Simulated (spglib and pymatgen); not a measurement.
# LaWN$_{3}$ in R3m

Space group R3m, hexagonal axes (No. 160); a = b = 5.7025 Å, c = 7.0626 Å, α = β = 90.00°, γ = 120.00°

```tsv
atom	site	symmetry	x	y	z
La	3a	3m	0.0000	0.0000	0.0454
W	3a	3m	0.0000	0.0000	0.5508
N	9b	.m	0.5030	0.0060	0.0929
```

Problem. Generate every atomic position in the conventional cell.

Solution. 15 atoms, in fractional coordinates:

```csv
atom,x,y,z
La,0.0000,0.0000,0.0454
La,0.3333,0.6667,0.7121
La,0.6667,0.3333,0.3787
W,0.0000,0.0000,0.5508
W,0.3333,0.6667,0.2175
W,0.6667,0.3333,0.8841
N,0.1697,0.3393,0.4262
N,0.1697,0.8303,0.4262
N,0.3273,0.1637,0.7596
N,0.5030,0.0060,0.0929
N,0.5030,0.4970,0.0929
N,0.6607,0.8303,0.4262
N,0.8363,0.1637,0.7596
N,0.8363,0.6727,0.7596
N,0.9940,0.4970,0.0929
```

Structure: Materials Project mp-989601, relaxed with DFT. Worked out with spglib and pymatgen to 0.01 Å.
